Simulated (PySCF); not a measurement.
Gas-phase reaction: 2 SbF₅ = 2 Sb + 5 F₂

Computed with PySCF and rigid-rotor harmonic-oscillator thermochemistry at 1 bar. † marks an energy on the PBE0/def2-TZVP geometry and frequencies; other levels use their own. MP2 and CCSD(T) freeze the core. Open shells (unrestricted): Sb (multiplicity 4); the rest are closed-shell singlets. Sb: scalar-relativistic def2 core potential, no spin-orbit coupling. MP2 isn't extrapolated to the basis-set limit; its ΔH°(298 K) is 2850.6 kJ in def2-SVP and 3070.7 kJ in def2-TZVPP. CCSD(T) isn't extrapolated to the basis-set limit; its ΔH°(298 K) is 2649.7 kJ in def2-SVP and 2944.5 kJ in def2-TZVPP. The harmonic model lacks anharmonicity and excited electronic states, which grow with temperature; levels with a mode under 35 cm⁻¹ are left out. Soft modes under 120 cm⁻¹ make the harmonic entropy rough for SbF₅.

```json
[
 {"level": "BLYP/def2-TZVP†", "ΔE electronic, kJ": "2864", "ΔH°(298 K), kJ": "2850", "ΔS°(298 K), J/K": "678", "ΔG°(1600 K), kJ": "1808"},
 {"level": "CCSD(T)/def2-SVP†", "ΔE electronic, kJ": "2663", "ΔH°(298 K), kJ": "2650", "ΔS°(298 K), J/K": "678", "ΔG°(1600 K), kJ": "1607"},
 {"level": "CCSD(T)/def2-TZVPP†", "ΔE electronic, kJ": "2958", "ΔH°(298 K), kJ": "2944", "ΔS°(298 K), J/K": "678", "ΔG°(1600 K), kJ": "1902"},
 {"level": "M06-2X/def2-TZVP†", "ΔE electronic, kJ": "3083", "ΔH°(298 K), kJ": "3069", "ΔS°(298 K), J/K": "678", "ΔG°(1600 K), kJ": "2026"},
 {"level": "MP2/def2-SVP†", "ΔE electronic, kJ": "2864", "ΔH°(298 K), kJ": "2851", "ΔS°(298 K), J/K": "678", "ΔG°(1600 K), kJ": "1808"},
 {"level": "MP2/def2-TZVPP†", "ΔE electronic, kJ": "3084", "ΔH°(298 K), kJ": "3071", "ΔS°(298 K), J/K": "678", "ΔG°(1600 K), kJ": "2028"},
 {"level": "PBE/def2-SVP", "ΔE electronic, kJ": "2721", "ΔH°(298 K), kJ": "2707", "ΔS°(298 K), J/K": "661", "ΔG°(1600 K), kJ": "1694"},
 {"level": "PBE/def2-TZVP†", "ΔE electronic, kJ": "2911", "ΔH°(298 K), kJ": "2898", "ΔS°(298 K), J/K": "678", "ΔG°(1600 K), kJ": "1855"},
 {"level": "r2SCAN/def2-TZVP†", "ΔE electronic, kJ": "3056", "ΔH°(298 K), kJ": "3042", "ΔS°(298 K), J/K": "678", "ΔG°(1600 K), kJ": "1999"},
 {"level": "LDA/def2-TZVP†", "ΔE electronic, kJ": "3181", "ΔH°(298 K), kJ": "3167", "ΔS°(298 K), J/K": "678", "ΔG°(1600 K), kJ": "2125"},
 {"level": "ωB97X-V/def2-TZVP†", "ΔE electronic, kJ": "3097", "ΔH°(298 K), kJ": "3083", "ΔS°(298 K), J/K": "678", "ΔG°(1600 K), kJ": "2040"}
]
```
ΔH° is lowest at CCSD(T)/def2-SVP† and highest at LDA/def2-TZVP†. No reference value is set beside these.
